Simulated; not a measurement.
# S on Pt(111): change of the work function

Aim: the work function of Pt(111) at several coverages of S (fcc site), and the dipole that each adsorbate carries.

Program: an electronic-structure code. Level of theory: plane-wave DFT, PBE, built-in PAW (set soft_1); PAW set soft_1. Results are calculated unless marked as measured.

**1. Starting point**

The cell holds 4 atoms: 4 Pt. Its edges and angles: a = 2.772 Å, b = 2.772 Å, c = 24.790 Å, α = 90.0°, β = 90.0°, γ = 60.0°. Vacuum lies along c.

**2. The clean slab**

The bare slab comes first, as the zero from which every change is counted. The two lowest layers are held at bulk places and the upper ones relax. The dipole correction removes the false field that a one-sided slab makes across the periodic vacuum, so each face gets a flat vacuum level of its own.

Input file input.yaml:

```yaml
crystal:
  lattice:
    - [2.7718585823, 0.0, 0.0]
    - [1.3859292911, 2.4004999479, 0.0]
    - [0.0, 0.0, 24.7896391657]
  atoms:
    - { symbol: Pt, position: [0.0, 0.0, 0.3630549013] }
    - { symbol: Pt, position: [0.3333333333, 0.3333333333, 0.4543516338] }
    - { symbol: Pt, position: [0.6666666667, 0.6666666667, 0.5456483662] }
    - { symbol: Pt, position: [0.0, 0.0, 0.6369450987] }
kpoints:
  mp_grid: { grid: [12, 12, 1] }
hamiltonian:
  xc: pbe
  pseudopotentials: { kind: paw, paw: { folder: soft_1 } }
scf:
  occupations: { method: fermi_dirac, width: 0.1 }
  convergence: { dr2_threshold: 1.0e-08 }
efield:
  axis: 3
  dipole_correction: true
  ramp_position: 0.97
  ramp_width: 0.06
relax:
  f_tol: 0.02
  max_steps: 60
  constraints: [{ sites: [0, 1] }]
output:
  write_potential: true
  write_density: true
  volumetric_format: npy
```

Started as:

```sh
$ dft run input.yaml --threads 4 --pin off --max-ram 16384MiB --backend cpu --events-out ev --progress --plain --runs-dir out
```

Numbers of over 12 decimals in the logs are rounded to 6 here.

The log of the run:

```text
Engine: dft, aarch64-unknown-linux-gnu
Pseudopotentials: kind: paw
Pseudopotential: Pt, paw, valence charge 18, recommended cutoff 420 eV (normal), soft_1/Pt.paw
Functional definition: PBE
  parameter kappa = 0.804
  parameter beta = 0.066725
  exchange = pbe_x(kappa = kappa, mu = beta*pi^2/3)
  correlation = pbe_c(beta = beta)
Crystal: 4 atoms, lattice volume = 164.946 Å³
Basis set: ecut = 420 eV, 3263 PW (Γ), exchange–correlation on 40×40×360 points (8 copies of the dense FFT grid, shifted against one another)
Bands: 44, of which v1, the nominal top of the filled ones, is band 36 counted from 1 (35 counted from 0)
Symmetry: 6 space group operations
k-points: 19 of 144 (time reversal used)
Non-local potential: Pt, projectors of the file, l = 0: 3, l = 1: 2, l = 2: 2, l = 3: 1
PAW form: soft (Blöchl's): semilocal exchange-correlation on the pseudo side does not see the compensation charge
PAW one-centre angular grid: Pt, 590 points (default); XC on 64 Gauss nodes
Initial density: superposition of atomic densities (neutral atoms: chi_scale 0, normalization atom)
Initial wavefunctions: pseudopotential atomic-orbital guess
Functional: x = pbe(κ = 0.804, μ = 0.219515), c = pbe(β = 0.066725)
SCF iter   1: F=—  HF=-50099.120168 eV  |F-HF|=—  |Δ(HF+E_count)|=         —  Δρ=5.40e-2  dr2=5.69e0  ethr=3.10e-3  p=0.000 e·Å  D=2.42e-14 V/Å  ΔV_dip=-0.00 eV  dr2_dipole=7.71e-9  V_vac-E_F(+/−)=4.64/4.64 eV  ⟨swp⟩=8.5  Hψ=3686  notcnv=0  defer=1
efield: sawtooth ramp at fractional position 0.9700 (set: `efield.ramp_position`, or a place that a band, a saddle search or an elastic batch's reference lends), width 0.0600; the density the first Hamiltonian is built on has a dipole p = 0.000 e·Å; the dipole correction subtracts the counter field D = 2.42e-14 V/Å, which shifts the + side's vacuum level by -0.00 eV against the − side's; the planar-averaged density in the ramp window peaks in size at 4.9e-6 e/Å³
preconditioner: auto → LDOS  [metal: Δε(μ)=0.018 eV  Ē_g=7.633 eV  σ=0.100 eV  W_gap=0.05  n_scr=18 (ndim 8)  ℏωp=18.3 eV  f_vac=0.584  D(μ)=6.11/eV (n_scr^D=20)  β→1.0]
SCF iter   2: F=—  HF=-50098.968705 eV  |F-HF|=—  |Δ(HF+E_count)|=   1.51e-1  Δρ=4.62e-2  dr2=4.25e0  ethr=3.10e-3  p=-0.000 e·Å  D=-6.74e-5 V/Å  ΔV_dip=0.00 eV  dr2_dipole=8.95e-8  V_vac-E_F(+/−)=5.65/5.64 eV  ⟨swp⟩=3.0  Hψ=2197  notcnv=0  defer=18
SCF iter   3: F=—  HF=-50097.806818 eV  |F-HF|=—  |Δ(HF+E_count)|=    1.16e0  Δρ=8.79e-3  dr2=3.45e-1  ethr=3.10e-3  p=-0.000 e·Å  D=-8.31e-6 V/Å  ΔV_dip=0.00 eV  dr2_dipole=3.98e-11  V_vac-E_F(+/−)=5.70/5.70 eV  ⟨swp⟩=2.3  Hψ=1697  notcnv=0  defer=16
SCF iter   4: F=—  HF=-50097.775758 eV  |F-HF|=—  |Δ(HF+E_count)|=   3.11e-2  Δρ=4.07e-3  dr2=1.67e-1  ethr=4.80e-4  p=-0.000 e·Å  D=-8.55e-6 V/Å  ΔV_dip=0.00 eV  dr2_dipole=1.16e-9  V_vac-E_F(+/−)=5.52/5.52 eV  ⟨swp⟩=2.8  Hψ=1567  notcnv=0  defer=18
SCF iter   5: F=—  HF=-50097.759115 eV  |F-HF|=—  |Δ(HF+E_count)|=   1.66e-2  Δρ=1.51e-3  dr2=2.38e-2  ethr=2.32e-4  p=-0.000 e·Å  D=-4.19e-6 V/Å  ΔV_dip=0.00 eV  dr2_dipole=5.32e-10  V_vac-E_F(+/−)=5.65/5.65 eV  ⟨swp⟩=2.2  Hψ=1308  notcnv=0  defer=18
SCF iter   6: F=—  HF=-50097.757882 eV  |F-HF|=—  |Δ(HF+E_count)|=   1.23e-3  Δρ=7.68e-4  dr2=1.37e-3  ethr=3.31e-5  p=0.000 e·Å  D=2.00e-7 V/Å  ΔV_dip=-0.00 eV  dr2_dipole=4.16e-11  V_vac-E_F(+/−)=5.67/5.67 eV  ⟨swp⟩=2.1  Hψ=1104  notcnv=0  defer=18
SCF iter   7: F=—  HF=-50097.757680 eV  |F-HF|=—  |Δ(HF+E_count)|=   2.02e-4  Δρ=2.06e-4  dr2=5.65e-5  ethr=1.91e-6  p=0.000 e·Å  D=5.24e-7 V/Å  ΔV_dip=-0.00 eV  dr2_dipole=4.26e-11  V_vac-E_F(+/−)=5.66/5.66 eV  ⟨swp⟩=2.0  Hψ=1189  notcnv=0  defer=18
SCF iter   8: F=—  HF=-50097.757712 eV  |F-HF|=—  |Δ(HF+E_count)|=   3.17e-5  Δρ=5.86e-5  dr2=5.72e-6  ethr=7.84e-8  p=0.000 e·Å  D=5.06e-7 V/Å  ΔV_dip=-0.00 eV  dr2_dipole=1.16e-11  V_vac-E_F(+/−)=5.66/5.66 eV  ⟨swp⟩=2.7  Hψ=1700  notcnv=0  defer=18
SCF iter   9: F=—  HF=-50097.757720 eV  |F-HF|=—  |Δ(HF+E_count)|=   7.69e-6  Δρ=1.49e-5  dr2=5.65e-7  ethr=7.95e-9  p=-0.000 e·Å  D=-2.98e-7 V/Å  ΔV_dip=0.00 eV  dr2_dipole=1.10e-12  V_vac-E_F(+/−)=5.66/5.66 eV  ⟨swp⟩=2.7  Hψ=1539  notcnv=0  defer=18
SCF iter  10: F=—  HF=-50097.757719 eV  |F-HF|=—  |Δ(HF+E_count)|=   3.85e-8  Δρ=2.03e-6  dr2=1.52e-8  ethr=7.85e-10  p=0.000 e·Å  D=3.63e-7 V/Å  ΔV_dip=-0.00 eV  dr2_dipole=4.86e-12  V_vac-E_F(+/−)=5.66/5.66 eV  ⟨swp⟩=2.2  Hψ=1317  notcnv=0  defer=18
SCF iter  11: F=-50097.757719 eV  HF=-50097.757719 eV  |F-HF|=2.17e-9  |Δ(HF+E_count)|=   1.00e-8  Δρ=5.58e-7  dr2=6.17e-10  ethr=1.39e-11  p=-0.000 e·Å  D=-4.43e-7 V/Å  ΔV_dip=0.00 eV  dr2_dipole=6.49e-12  V_vac-E_F(+/−)=5.66/5.66 eV  ⟨swp⟩=10.1  Hψ=5929  notcnv=0
SCF 1 converged in 11 iterations: F = -50097.757719 eV  dr2 = 6.17e-10
  greatest PAW one-centre occupation: 1.000 electrons in one spin orbital (limit 2), on the Pt atom at site 2 (counted from 0), in its partial waves of l = 0
relax step   1: F+E_penalty+E_count = -50097.75771950 eV  Δ(F+E_penalty+E_count) = +0.000e0 eV  max|allowed force component| = 4.865e-1 eV/Å  Δτ_max = 0.0000 Å  (11 SCF iters, accepted)
Initial density: handed on by an earlier stage of this run
Initial wavefunctions: those handed on with the density
iter 1 solved again at ethr=6.19e-4 eV; its pass at ethr=3.10e-3 eV (dr2=4.45e-1 eV) is discarded
SCF iter   1: F=—  HF=-50097.798289 eV  |F-HF|=—  |Δ(HF+E_count)|=         —  Δρ=9.92e-3  dr2=4.79e-1  ethr=6.19e-4  p=-0.000 e·Å  D=-1.13e-6 V/Å  ΔV_dip=0.00 eV  dr2_dipole=1.50e-1  V_vac-E_F(+/−)=5.71/5.71 eV  ⟨swp⟩=1.5  Hψ=3272  notcnv=0  defer=10
efield: sawtooth ramp at fractional position 0.9700 (set: `efield.ramp_position`, or a place that a band, a saddle search or an elastic batch's reference lends), width 0.0600; the density the first Hamiltonian is built on has a dipole p = -0.000 e·Å; the dipole correction subtracts the counter field D = -1.13e-6 V/Å, which shifts the + side's vacuum level by +0.00 eV against the − side's; the planar-averaged density in the ramp window peaks in size at 1.6e-5 e/Å³
eigensolver tolerance schedule calibrated: the retry pair's looser diagonalisation under-reported the residual by θ = 0.07 (0.10/decade); ethr = c·dr2/N_el runs at the constant in force after the calibration composes with the one it found (an armed cap, an earlier calibration), c = 1.0e-1
preconditioner: auto → LDOS  [metal: Δε(μ)=0.018 eV  Ē_g=7.718 eV  σ=0.100 eV  W_gap=0.05  n_scr=18 (ndim 8)  ℏωp=18.3 eV  f_vac=0.574  D(μ)=6.66/eV (n_scr^D=50)  β→1.0]
[...]
SCF iter   7: F=—  HF=-50097.779916 eV  |F-HF|=—  |Δ(HF+E_count)|=   1.72e-5  Δρ=3.35e-5  dr2=9.78e-6  ethr=8.31e-8  p=-0.001 e·Å  D=-1.11e-3 V/Å  ΔV_dip=0.03 eV  dr2_dipole=5.05e-8  V_vac-E_F(+/−)=5.70/5.67 eV  ⟨swp⟩=1.3  Hψ=862  notcnv=0  defer=18
SCF iter   8: F=—  HF=-50097.779913 eV  |F-HF|=—  |Δ(HF+E_count)|=   3.83e-6  Δρ=1.12e-5  dr2=7.38e-7  ethr=1.36e-8  p=-0.001 e·Å  D=-1.07e-3 V/Å  ΔV_dip=0.03 eV  dr2_dipole=7.87e-9  V_vac-E_F(+/−)=5.70/5.67 eV  ⟨swp⟩=1.4  Hψ=907  notcnv=0  defer=17
SCF iter   9: F=—  HF=-50097.779913 eV  |F-HF|=—  |Δ(HF+E_count)|=   1.65e-7  Δρ=4.05e-6  dr2=4.72e-8  ethr=1.03e-9  p=-0.001 e·Å  D=-1.05e-3 V/Å  ΔV_dip=0.03 eV  dr2_dipole=1.61e-10  V_vac-E_F(+/−)=5.70/5.67 eV  ⟨swp⟩=2.1  Hψ=1187  notcnv=0  defer=17
SCF iter  10: F=-50097.779913 eV  HF=-50097.779913 eV  |F-HF|=6.42e-9  |Δ(HF+E_count)|=   2.55e-8  Δρ=1.30e-6  dr2=6.83e-9  ethr=1.39e-11  p=-0.001 e·Å  D=-1.05e-3 V/Å  ΔV_dip=0.03 eV  dr2_dipole=3.93e-10  V_vac-E_F(+/−)=5.70/5.67 eV  ⟨swp⟩=10.7  Hψ=6052  notcnv=0
SCF 3 converged in 10 iterations: F = -50097.779913 eV  dr2 = 6.83e-9
relax step   3: F+E_penalty+E_count = -50097.77991284 eV  Δ(F+E_penalty+E_count) = -1.114e-2 eV  max|allowed force component| = 7.153e-2 eV/Å  Δτ_max = 0.0925 Å  (10 SCF iters, accepted)
SCF iter   1: F=—  HF=-50097.780509 eV  |F-HF|=—  |Δ(HF+E_count)|=         —  Δρ=7.61e-4  dr2=5.09e-3  ethr=8.18e-5  p=-0.001 e·Å  D=-1.05e-3 V/Å  ΔV_dip=0.03 eV  dr2_dipole=1.73e-3  V_vac-E_F(+/−)=5.70/5.68 eV  ⟨swp⟩=2.0  Hψ=1416  notcnv=0  defer=21
efield: sawtooth ramp at fractional position 0.9700 (set: `efield.ramp_position`, or a place that a band, a saddle search or an elastic batch's reference lends), width 0.0600; the density the first Hamiltonian is built on has a dipole p = -0.001 e·Å; the dipole correction subtracts the counter field D = -1.05e-3 V/Å, which shifts the + side's vacuum level by +0.03 eV against the − side's; the planar-averaged density in the ramp window peaks in size at 1.4e-5 e/Å³
preconditioner: auto → LDOS  [metal: Δε(μ)=0.023 eV  Ē_g=7.757 eV  σ=0.100 eV  W_gap=0.06  n_scr=18 (ndim 8)  ℏωp=18.3 eV  f_vac=0.578  D(μ)=6.70/eV (n_scr^D=50)  β→1.0]
SCF iter   2: F=—  HF=-50097.780459 eV  |F-HF|=—  |Δ(HF+E_count)|=   4.97e-5  Δρ=3.38e-4  dr2=1.04e-3  ethr=7.07e-6  p=-0.001 e·Å  D=-6.29e-4 V/Å  ΔV_dip=0.02 eV  dr2_dipole=2.95e-4  V_vac-E_F(+/−)=5.69/5.67 eV  ⟨swp⟩=2.1  Hψ=1241  notcnv=0  defer=18
SCF iter   3: F=—  HF=-50097.780385 eV  |F-HF|=—  |Δ(HF+E_count)|=   7.39e-5  Δρ=2.53e-4  dr2=3.23e-4  ethr=1.45e-6  p=-0.002 e·Å  D=-1.78e-3 V/Å  ΔV_dip=0.04 eV  dr2_dipole=1.47e-6  V_vac-E_F(+/−)=5.72/5.67 eV  ⟨swp⟩=2.1  Hψ=1333  notcnv=0  defer=18
SCF iter   4: F=—  HF=-50097.780332 eV  |F-HF|=—  |Δ(HF+E_count)|=   5.27e-5  Δρ=5.04e-5  dr2=1.56e-5  ethr=4.48e-7  p=-0.001 e·Å  D=-1.25e-3 V/Å  ΔV_dip=0.03 eV  dr2_dipole=7.06e-7  V_vac-E_F(+/−)=5.70/5.67 eV  ⟨swp⟩=2.5  Hψ=1325  notcnv=0  defer=18
SCF iter   5: F=—  HF=-50097.780334 eV  |F-HF|=—  |Δ(HF+E_count)|=   1.54e-6  Δρ=2.47e-5  dr2=4.28e-6  ethr=2.16e-8  p=-0.001 e·Å  D=-1.28e-3 V/Å  ΔV_dip=0.03 eV  dr2_dipole=5.72e-8  V_vac-E_F(+/−)=5.70/5.67 eV  ⟨swp⟩=2.9  Hψ=1390  notcnv=0  defer=18
SCF iter   6: F=—  HF=-50097.780334 eV  |F-HF|=—  |Δ(HF+E_count)|=   2.73e-7  Δρ=1.31e-5  dr2=1.28e-6  ethr=5.95e-9  p=-0.001 e·Å  D=-1.27e-3 V/Å  ΔV_dip=0.03 eV  dr2_dipole=1.59e-9  V_vac-E_F(+/−)=5.70/5.67 eV  ⟨swp⟩=1.1  Hψ=824  notcnv=0  defer=18
SCF iter   7: F=—  HF=-50097.780334 eV  |F-HF|=—  |Δ(HF+E_count)|=   8.88e-8  Δρ=4.79e-6  dr2=1.99e-7  ethr=1.78e-9  p=-0.001 e·Å  D=-1.26e-3 V/Å  ΔV_dip=0.03 eV  dr2_dipole=1.77e-9  V_vac-E_F(+/−)=5.70/5.67 eV  ⟨swp⟩=1.2  Hψ=824  notcnv=0  defer=18
SCF iter   8: F=—  HF=-50097.780334 eV  |F-HF|=—  |Δ(HF+E_count)|=   1.46e-8  Δρ=1.76e-6  dr2=1.56e-8  ethr=2.77e-10  p=-0.001 e·Å  D=-1.27e-3 V/Å  ΔV_dip=0.03 eV  dr2_dipole=1.44e-10  V_vac-E_F(+/−)=5.70/5.67 eV  ⟨swp⟩=1.4  Hψ=881  notcnv=0  defer=18
SCF iter   9: F=-50097.780334 eV  HF=-50097.780334 eV  |F-HF|=2.28e-9  |Δ(HF+E_count)|=   1.46e-8  Δρ=5.74e-7  dr2=9.17e-10  ethr=1.39e-11  p=-0.001 e·Å  D=-1.27e-3 V/Å  ΔV_dip=0.03 eV  dr2_dipole=2.01e-12  V_vac-E_F(+/−)=5.70/5.67 eV  ⟨swp⟩=10.0  Hψ=5757  notcnv=0
SCF 4 converged in 9 iterations: F = -50097.780334 eV  dr2 = 9.17e-10
relax step   4: F+E_penalty+E_count = -50097.78033438 eV  Δ(F+E_penalty+E_count) = -4.215e-4 eV  max|allowed force component| = 3.449e-4 eV/Å  Δτ_max = 0.0132 Å  (9 SCF iters, accepted)
NSCF: frozen V_eff on 19 k-points
the band table was solved once a step of the walk had ended and its energy, with any forces and stress, was formed, with the checks that follow a solve (4579 applications of the Hamiltonian). They found nothing against the state; the energy, forces and stress were not computed again (output.eigenvalues in the input reference)
WARN: The output density's exchange-correlation potential varies sharply where the density is thin. Do not read a vacuum level from v_tot or v_xc, or from such a field of the output density. On a cell that repeats whose density bears no net charge and no dipole along the vacuum's axis use v_es (v_loc + v_h of the components); under efield.dipole_correction with no amplitude use v_es + v_field, which holds any externa [...]
SCF converged after 9 iterations
Free energy (F): -50097.780334 eV
Harris-Foulkes:  -50097.780334 eV  (|F-HF|=2.28e-9)
Internal energy: -50097.562152 eV  (E = F + TS)
E sigma→0 (E₀):  -50097.671243 eV
Entropy (-TS):   -0.218182 eV (-54.546 meV/atom)
Fermi energy:    4.899077 eV
Dipole field:    D = -0.001269 V/Å  (p = -0.001156 e·Å, saw-weighted, corrected)
Work function:   Φ+ = 5.7038 eV   Φ− = 5.6724 eV
Levels:          The Fermi level and band energies are counted from a zero that moves with the ramp; work functions are not
--- Per-component energies (eV) ---
  E_band       = -1819.558105
  E_kinetic    = 2383.665752
  E_local      = -123829.564704  (includes V_loc(G=0)·N_el)
  E_nonlocal   = 815.359272
  E_hartree    = 60581.318336
  E_xc         = -926.609436
  E_vxc        = -1081.730454  (∫ρ·V_xc dr)
  E_paw        = -37935.226514  (= ΣΔE_a)
  E_vpaw       = -1269.928678  (= ΣTr[D̂ρ^β])
  E_aug_tail   = 0.004540  (compensation charges beyond the density's cutoff)
  E_efield     = 0.000001  (sawtooth field / dipole correction)
  E_vefield    = 0.003622  (∫n·V_field dr)
  E_ewald      = 48813.490601
  E_smearing   = -0.218182  (= −TS)
  E_closure    = -0.000000  (closes the sum)
  Σ components = -50097.780334   (vs F -50097.780334, Δ=0.00e0)
--- Forces (eV/Å), atoms counted from 1 ---
  atom   1  Pt    -0.00000000     0.00000000    -0.47836430
  atom   2  Pt     0.00000000     0.00000000     0.47814612
  atom   3  Pt    -0.00000000    -0.00000000     0.00034494
  atom   4  Pt    -0.00000000     0.00000000    -0.00013519
  max |Σ_I F_I| component: 8.42e-6 eV/Å
--- Band table (eV; the first three rows and the last of 19) ---
  k-point 0: bands = [... 32 lower, 3.3709, 3.7286, 3.7286, 4.4531, 4.4531, 4.4656, 4.8726, 4.8726, ... 4 higher]
  k-point 1: bands = [... 32 lower, 3.2553, 3.5684, 3.7361, 3.8492, 4.2358, 4.4470, 4.8829, 5.4100, ... 4 higher]
  k-point 2: bands = [... 32 lower, 3.0448, 3.1528, 3.4970, 3.7123, 4.4243, 4.6008, 4.9055, 6.3605, ... 4 higher]
  k-point 18: bands = [... 32 lower, 4.2531, 4.5920, 4.6073, 4.6203, 9.8446, 9.8753, 9.8831, 10.6165, ... 4 higher]
--- Relaxed structure (4 steps of the walk, 4 accepted, 0 SCFs on fresh bases) ---
  F+E_penalty+E_count = -50097.78033438 eV   max|allowed force component| = 3.449e-4 eV/Å
  atoms:
    - { symbol: Pt, position: [0.0, 0.0, 0.363055] }
    - { symbol: Pt, position: [0.333333, 0.333333, 0.454352] }
    - { symbol: Pt, position: [0.666667, 0.666667, 0.547394] }
    - { symbol: Pt, position: [1.777081647554699e-18, -8.88540823777356e-19, 0.641595] }
```

The job ended after 18 s (4 threads of Arm Neoverse V1, shared host; peak memory 0.48 GiB; 68 s of CPU time).

Step by step:

```
step  energy less that of the first step (eV)  largest force component (eV/Å)
   1                                   0.0000                          0.4865
   2                                  -0.0111                          0.3318
   3                                  -0.0222                          0.0715
   4                                  -0.0226                          0.0003
```

The run keeps the 6 symmetry operations that it works with, so distortions that break them were not tested.

The atoms that moved most (Å):

```
atom     dx     dy     dz  length
 Pt4  0.000  0.000  0.115   0.115
 Pt3  0.000  0.000  0.043   0.043
```

This step gave:

```yaml
energy_at_zero_smearing: -50097.6712 eV
work_function_upper_face: 5.704 eV
work_function_lower_face: 5.672 eV
dipole_along_the_normal: -0.001156 e·Å
step_between_the_vacuum_levels: 0.03144 eV
```

Running mean over 2.263 Å of the planar mean; the ramp of the sawtooth is left out. The electron's electrostatic potential energy less the Fermi level by z:

z (Å), electron's electrostatic potential energy less the Fermi level (eV) and a bar from the least value:
```
      3.5        5.7 ##############################
      4.0        5.7 ##############################
      4.5        5.7 ##############################
      5.0        5.7 ##############################
      5.5        5.7 ##############################
      6.0        5.6 ##############################
      6.5        5.4 ##############################
      7.0        4.6 ############################
      7.5        1.2 ######################
      8.0       -4.9 ############
      8.5       -9.8 ####
      9.0      -11.5 #
      9.5      -11.8 
     10.0      -12.0 
     10.5      -12.0 
     11.0      -12.1 
     11.5      -12.0 
     12.0      -11.7 #
     12.5      -11.6 #
     13.0      -11.8 
     13.5      -12.0 
     14.0      -11.7 #
     14.5      -11.1 ##
     15.0      -11.1 ##
     15.5      -11.4 #
     16.0      -11.2 #
     16.5       -9.1 #####
     17.0       -3.6 ##############
     17.5        2.2 ########################
     18.0        4.9 #############################
     18.5        5.5 ##############################
     19.0        5.7 ##############################
     19.5        5.7 ##############################
     20.0        5.7 ##############################
     20.5        5.7 ##############################
     21.0        5.7 ##############################
     21.5        5.7 ##############################
```

The relaxation took 4 steps and lowered the energy by 0.023 eV; the largest force on the free atoms ends at 3.4e-4 eV/Å.

The work function of the upper face is 5.70 eV.

(Continued in part 2 of 4.)

[Logs are printed without paths, hosts, clocks, repeated set-up lines and the standing remarks that a program may print on its own settings, such as how far it seeks lower states.]

[Hosts, paths, dates, database ids (printed as entryN), source tags and the programs' standing remarks are cut or masked in the printed files.]

[Maps of the electrostatic potential energy from the program leave out the sawtooth potential of an applied field or a dipole correction, so their vacuum need not be flat; planar profiles and work functions include it.]
